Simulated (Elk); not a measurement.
**CoAu2: orders under volume**

How does volume change the magnetic state of CoAu2?

Program: Elk 11.2.3 (patched build). Level of theory: LDA (Perdew-Wang); all-electron APW+lo, Dirac cores, scalar-relativistic bands. Results are calculated unless marked as measured.

## Step 1: The starting structure

The structure is tetragonal, space group I4/mmm (No. 139). Conventional cell: a = 3.291 Å, b = 3.291 Å, c = 8.408 Å, α = 90.00°, β = 90.00°, γ = 90.00°. Co has 10 Au at 2.65 to 2.94 Å nearest. Nearest to Au lie 5 Au at 2.52 to 2.87 Å and 5 Co at 2.65 to 2.94 Å. invented: MnAu2 (I4/mmm) with Co for Mn. Farther neighbours are not listed.

The cell is a made-up one and need not be a known phase.

The settings of this session are not all sound (see the inputs), so it shows what such settings give, not the properties of the crystal.

## Step 2: Factor 0.94, start ferro +

The series opens at one end, with each start in turn.

All lengths scale alike; the factor is that of the volume. Atoms keep their fractional places. The sphere radii are fixed at values that fit the tightest cell, so that all points share one basis rule.

The last three numbers of an atom's line are a seed field in its sphere. It points against the wanted moment and shrinks by the factor reducebf each loop.

elk.in

```
! muffin-tin radii typed in the species files (bohr): Co 1.971, Au 2.2996
tasks
  0

xctype
  3

rgkmax
  7.0

nempty
  12

swidth
  0.008

reducebf
  0.5

epsengy
  1e-05

maxscl
  100

lmaxi
  3

mixtype
  1

beta0
  0.1

spinpol
  .true.

sppath
  './'

avec
  -3.04589242997 3.04589242997 7.78183618789
  3.04589242997 -3.04589242997 7.78183618789
  3.04589242997 3.04589242997 -7.78183618789

atoms
  2
  'Co.in'
  1
  0.0000000000 0.0000000000 0.0000000000   0.000000 0.000000 -0.100000
  'Au.in'
  2
  0.3500000000 0.3500000000 0.0000000000   0.000000 0.000000 0.000000
  0.6500000000 0.6500000000 0.0000000000   0.000000 0.000000 0.000000

ngridk
  6 6 6
```

The run is started by

```
> OMP_NUM_THREADS=4 elk
```

Numbers of over 12 decimals in the logs are rounded to 6 here.

Output:

```text
Warning(gndstate): core states of species 1 leak from the muffin-tin :   0.4343964795E-02
Warning(gndstate): core states of species 2 leak from the muffin-tin :   0.1440221333E-02

--- INFO.OUT ---
┌─────────────────────────┐
│ Elk code version 11.2.3 │
└─────────────────────────┘

All units are atomic (Hartree, Bohr, etc.)

┌─────────────────────────────────────────────────┐
│ Ground-state run starting from atomic densities │
└─────────────────────────────────────────────────┘

Lattice vectors :
  -3.045892430       3.045892430       7.781836188
   3.045892430      -3.045892430       7.781836188
   3.045892430       3.045892430      -7.781836188

Species : 1 (Co)
 parameters loaded from : Co.in
 name : cobalt
 nuclear charge    :   -27.00000000
 electronic charge :    27.00000000
 atomic mass :    107428.6517
 muffin-tin radius :    1.971000000
 number of radial points in muffin-tin :    497
 inner part over the whole radius :   0.9954510295E-02
 number on inner part of muffin-tin    :    349
 approximate nuclear radius :   0.7243775530E-04
 number of mesh points to nuclear radius :    169
 atomic positions (lattice), magnetic fields (Cartesian) :
  1 :   0.00000000  0.00000000  0.00000000    0.00000000  0.00000000 -0.10000000

Species : 2 (Au)
 parameters loaded from : Au.in
 name : gold
 nuclear charge    :   -79.00000000
 electronic charge :    79.00000000
 atomic mass :    359048.0562
 muffin-tin radius :    2.299600000
 number of radial points in muffin-tin :    697
 inner part over the whole radius :   0.9905252622E-02
 number on inner part of muffin-tin    :    498
 approximate nuclear radius :   0.1033733540E-03
 number of mesh points to nuclear radius :    265
 atomic positions (lattice), magnetic fields (Cartesian) :
  1 :   0.35000000  0.35000000  0.00000000    0.00000000  0.00000000  0.00000000
  2 :  -0.35000000 -0.35000000  0.00000000    0.00000000  0.00000000  0.00000000

Total number of atoms per unit cell :    3
Total muffin-tin volume :    133.9505063
 ratio of muffin-tin to unit cell volume :   0.4638453004

Spin treatment :
 spin-polarised
 global magnetic field (Cartesian) :    0.000000000       0.000000000       0.000000000
 collinear magnetisation in z-direction

Number of Bravais lattice symmetries :   16
Number of crystal symmetries         :   16
Crystal has inversion symmetry
Real symmetric eigensolver will be used

k-point grid :      6     6     6
k-point offset :    0.000000000       0.000000000       0.000000000
k-point set is reduced with full crystal symmetry group
Total number of k-points :       30

Muffin-tin radius times maximum |G+k| :    7.000000000
 using average radius
Maximum |G+k| for APW functions       :    3.196249734
Maximum (1/2)|G+k|²                   :    5.108006180
Maximum |G| for potential and density :    12.00000000
Constant for pseudocharge density :    7
 order of it for each species :   14  14
 order of it for pair densities of each species (exact exchange by exxq0 0: 14) :    7  11
Radial integration step length :    1

G-vector grid sizes :     35    35    35
Number of G-vectors :     8385

Maximum angular momentum used for
 APW functions            :    8
 outer part of muffin-tin :    6
 inner part of muffin-tin :    3

Number of empty states         :     36
Total number of valence states :    150
Total number of core states    :    108

Third-order local-orbitals added for an l without core states : T
Total number of local-orbitals :     98

Exchange-correlation functional :      3     0     0
 Perdew-Wang/Ceperley-Alder, Phys. Rev. B 45, 13244 (1992)
 gradient requirement :    0
 local density approximation (LDA)

Smearing type :    3
 Fermi-Dirac
Smearing width :   0.8000000000E-02
Effective electronic temperature (K) :    2526.200198

Mixing type :    1
 Adaptive linear mixing

Kohn-Sham potential initialised from atomic data

┌──────────────────────────────┐
│ Self-consistent loop started │
└──────────────────────────────┘

┌─────────────────┐
│ Loop number : 1 │
└─────────────────┘

Energies :
 Fermi                       :     0.248546
 sum of occupied eigenvalues :     -24216.225595121
 electron kinetic            :      45140.632073764
 core electron kinetic       :      43248.033930364
 Coulomb                     :     -83831.090150409
 Coulomb potential           :     -68372.118685714
 nuclear-nuclear             :     -3899.5006067938
 electron-nuclear            :     -91583.316962599
 Hartree                     :      11651.727418984
 Madelung                    :     -49645.030807552
 xc potential                :     -984.70491322799
 xc effective B-field        :    -0.10120301771981E-01
 external B-field            :      0.000000
 exchange                    :     -748.01731531178
 correlation                 :     -18.905033700535
 electron entropic           :    -0.17374969676249E-01
 total energy                :     -39457.397800627
 (external B-field energy excluded from total)

Density of states at Fermi energy :    82.91167585
 (states/Hartree/unit cell)

Estimated indirect band gap :   0.1789722683E-02
 from k-point 27 to k-point 9
Estimated direct band gap   :   0.3057359748E-02
 at k-point 27

Charges :
 core                        :    108.0000000
 valence                     :    77.00000000
 interstitial                :    6.488215653
 muffin-tins (core leakage)
  species : 1 (Co)
   atom 1                    :    26.72678048     (  0.4315212246E-02)
  species : 2 (Au)
   atom 1                    :    75.89250193     (  0.1586417393E-02)
   atom 2                    :    75.89250193     (  0.1586417393E-02)
 total in muffin-tins        :    178.5117843
 total calculated charge     :    184.9919161
 total charge                :    185.0000000
 error                       :   0.8083922626E-02

Moments :
 interstitial                :  -0.9620439576E-01
 muffin-tins
  species : 1 (Co)
   atom 1                    :   0.6441744220
  species : 2 (Au)
   atom 1                    :   0.9269496330E-01
   atom 2                    :   0.9269496330E-01
 total in muffin-tins        :   0.8295643486
 total moment                :   0.7333599528

[... earlier loops left out ...]

┌──────────────────┐
│ Loop number : 45 │
└──────────────────┘

Energies :
 Fermi                       :     0.414323
 sum of occupied eigenvalues :     -24203.341150951
 electron kinetic            :      45150.421037672
 core electron kinetic       :      43243.558761848
 Coulomb                     :     -83849.021719422
 Coulomb potential           :     -68335.398570326
 nuclear-nuclear             :     -3899.5006067938
 electron-nuclear            :     -91657.220615784
 Hartree                     :      11707.699503156
 Madelung                    :     -49681.322434259
 xc potential                :     -1018.3217551558
 xc effective B-field        :    -0.41863050660414E-01
 external B-field            :      0.000000
 exchange                    :     -748.33196434046
 correlation                 :     -18.907058067901
 electron entropic           :    -0.18928637098969E-01
 total energy                :     -39465.858632795
 (external B-field energy excluded from total)

Density of states at Fermi energy :    94.15940067
 (states/Hartree/unit cell)

Estimated indirect band gap :   0.6530176224E-03
 from k-point 20 to k-point 17
Estimated direct band gap   :   0.1823266159E-02
 at k-point 13

Charges :
 core                        :    108.0000000
 valence                     :    77.00000000
 interstitial                :    6.164874794
 muffin-tins (core leakage)
  species : 1 (Co)
   atom 1                    :    25.11059590     (  0.4343964795E-02)
  species : 2 (Au)
   atom 1                    :    76.86226465     (  0.1440221333E-02)
   atom 2                    :    76.86226465     (  0.1440221333E-02)
 total in muffin-tins        :    178.8351252
 total calculated charge     :    184.9921484
 total charge                :    185.0000000
 error                       :   0.7851592423E-02

Moments :
 interstitial                :   0.8804769483E-02
 muffin-tins
  species : 1 (Co)
   atom 1                    :    1.461964002
  species : 2 (Au)
   atom 1                    :   0.6087163956E-01
   atom 2                    :   0.6087163956E-01
 total in muffin-tins        :    1.583707281
 total moment                :    1.592512051

┌──────────────────────────────┐
│ Self-consistent loop stopped │
└──────────────────────────────┘

Warning : core states of species 1 leak from the muffin-tin :   0.4343964795E-02

Warning : core states of species 2 leak from the muffin-tin :   0.1440221333E-02

Wrote STATE.OUT
```

Elapsed: 2.9 min, on 4 threads of Arm Neoverse V1, shared host; peak memory 0.38 GiB; 11 min of CPU time.

Spin moment in the muffin-tin sphere by atom:

```csv
atom,spin moment in the muffin-tin sphere (μB)
Co1,1.46
Au2,0.06
Au3,0.06
```

Read from the output:

```yaml
density_of_states_at_the_fermi_level: 3.460 states/eV/cell
moment_between_the_spheres: 0.008805 μB
magnetization: 1.593 μB
final_state: ferromagnetic
```

After 45 cycles the largest moment stands at 1.46 μB.

## Step 3: Factor 0.94, start no spin polarisation

Edit elk.in of step 2 so:

```diff
@@ -16,5 +16,2 @@
 
-reducebf
-  0.5
-
 epsengy
@@ -34,5 +31,2 @@
 
-spinpol
-  .true.
-
 sppath
@@ -49,3 +43,3 @@
   1
-  0.0000000000 0.0000000000 0.0000000000   0.000000 0.000000 -0.100000
+  0.0000000000 0.0000000000 0.0000000000   0.000000 0.000000 0.000000
   'Au.in'
```

The run is started by

```
> OMP_NUM_THREADS=4 elk
```

Output:

```text
Warning(gndstate): core states of species 1 leak from the muffin-tin :   0.4354487871E-02
Warning(gndstate): core states of species 2 leak from the muffin-tin :   0.1438669533E-02

--- INFO.OUT ---
┌─────────────────────────┐
│ Elk code version 11.2.3 │
└─────────────────────────┘

All units are atomic (Hartree, Bohr, etc.)

┌─────────────────────────────────────────────────┐
│ Ground-state run starting from atomic densities │
└─────────────────────────────────────────────────┘

Lattice vectors :
[...]
species : 2 (Au)
   atom 1                    :    76.85461269     (  0.1438669533E-02)
   atom 2                    :    76.85461269     (  0.1438669533E-02)
 total in muffin-tins        :    178.8397181
 total calculated charge     :    184.9921345
 total charge                :    185.0000000
 error                       :   0.7865535110E-02

┌──────────────────────────────┐
│ Self-consistent loop stopped │
└──────────────────────────────┘

Warning : core states of species 1 leak from the muffin-tin :   0.4354487871E-02

Warning : core states of species 2 leak from the muffin-tin :   0.1438669533E-02

Wrote STATE.OUT

[key lines of the parts left out:]
total energy                :     -39465.854722587
```

Wall time 32 s (4 threads); peak memory 0.13 GiB; 1.8 min of CPU time.

Read from the output:

```yaml
density_of_states_at_the_fermi_level: 4.341 states/eV/cell
final_state: non-magnetic (no spin polarisation)
```

It lies 106 meV a seeded atom over the parallel start.

## Step 4: Factor 1.1, start ferro +

The other end of the series.

elk.in

```
! muffin-tin radii typed in the species files (bohr): Co 1.971, Au 2.2996
tasks
  0

xctype
  3

rgkmax
  7.0

nempty
  12

swidth
  0.008

reducebf
  0.5

epsengy
  1e-05

maxscl
  100

lmaxi
  3

mixtype
  1

beta0
  0.1

spinpol
  .true.

sppath
  './'

avec
  -3.20973742001 3.20973742001 8.20043760015
  3.20973742001 -3.20973742001 8.20043760015
  3.20973742001 3.20973742001 -8.20043760015

atoms
  2
  'Co.in'
  1
  0.0000000000 0.0000000000 0.0000000000   0.000000 0.000000 -0.100000
  'Au.in'
  2
  0.3500000000 0.3500000000 0.0000000000   0.000000 0.000000 0.000000
  0.6500000000 0.6500000000 0.0000000000   0.000000 0.000000 0.000000

ngridk
  6 6 6
```

The run is started by

```
> OMP_NUM_THREADS=4 elk
```

Output:

```text
Warning(gndstate): core states of species 1 leak from the muffin-tin :   0.4273124568E-02
Warning(gndstate): core states of species 2 leak from the muffin-tin :   0.1422905590E-02

--- INFO.OUT ---
┌─────────────────────────┐
│ Elk code version 11.2.3 │
└─────────────────────────┘

All units are atomic (Hartree, Bohr, etc.)

┌─────────────────────────────────────────────────┐
│ Ground-state run starting from atomic densities │
└─────────────────────────────────────────────────┘

Lattice vectors :
[...]
Moments :
 interstitial                :   0.1661485716E-01
 muffin-tins
  species : 1 (Co)
   atom 1                    :    1.713708439
  species : 2 (Au)
   atom 1                    :   0.4827700876E-01
   atom 2                    :   0.4827700876E-01
 total in muffin-tins        :    1.810262456
 total moment                :    1.826877314

┌──────────────────────────────┐
│ Self-consistent loop stopped │
└──────────────────────────────┘

Warning : core states of species 1 leak from the muffin-tin :   0.4273124568E-02

Warning : core states of species 2 leak from the muffin-tin :   0.1422905590E-02

Wrote STATE.OUT

[key lines of the parts left out:]
total energy                :     -39465.845803341
```

Wall time 3.3 min (4 threads); peak memory 0.39 GiB; 12 min of CPU time.

This step gave:

| Property | Result |
| --- | --- |
| density of states at the Fermi level | 3.943 states/eV/cell |
| moment between the spheres | 0.01662 μB |
| magnetization | 1.827 μB |
| final state | ferromagnetic |
| largest moment | 1.714 μB |

After 51 cycles the largest moment stands at 1.71 μB.

## Step 5: Trends

Largest sphere moment, ferro + against volume:

```csv
volume (factor),"largest sphere moment, ferro + (μB)"
0.9400,1.46
0.9700,1.52
1.0000,1.57
1.0300,1.62
1.0600,1.66
1.1000,1.71
```

Table of energy less that of the parallel start, no spin polarisation by volume:

```csv
volume (factor),"energy less that of the parallel start, no spin polarisation (meV a seeded atom)"
0.9400,106
0.9700,125
1.0000,144
1.0300,161
1.0600,179
1.1000,200
```

The energy over the lowest by volume; values in meV an atom:

```csv
volume (factor),ferro +,no spin polarisation
0.9400,13.0,48.4
0.9700,0,41.8
1.0000,13.4,61.3
1.0300,44.1,97.6
1.0600,67.6,127
1.1000,129,196
```

## Step 6: Summary of results

```
moment, parallel start                : 1.46 to 1.71 μB
states met from spin-polarised starts : ferromagnetic
```

In words: The moment of the parallel start goes from 1.46 μB at 0.94 to 1.71 μB at 1.1. The spinless run goes from 106 to 200 meV a seeded atom against the parallel start.

[Logs and program files are shortened in this print: banners, set-up blocks, solver, clock and traceback lines can be left out without a mark of their own.]

[Logs are printed without paths, hosts, clocks, repeated set-up lines and the standing remarks that a program may print on its own settings, such as how far it seeks lower states.]

[Hosts, paths, dates, database ids (printed as entryN), source tags and the programs' standing remarks are cut or masked in the printed files.]

[Where a cell is said to come from a database of computed structures, the database is the Materials Project.]
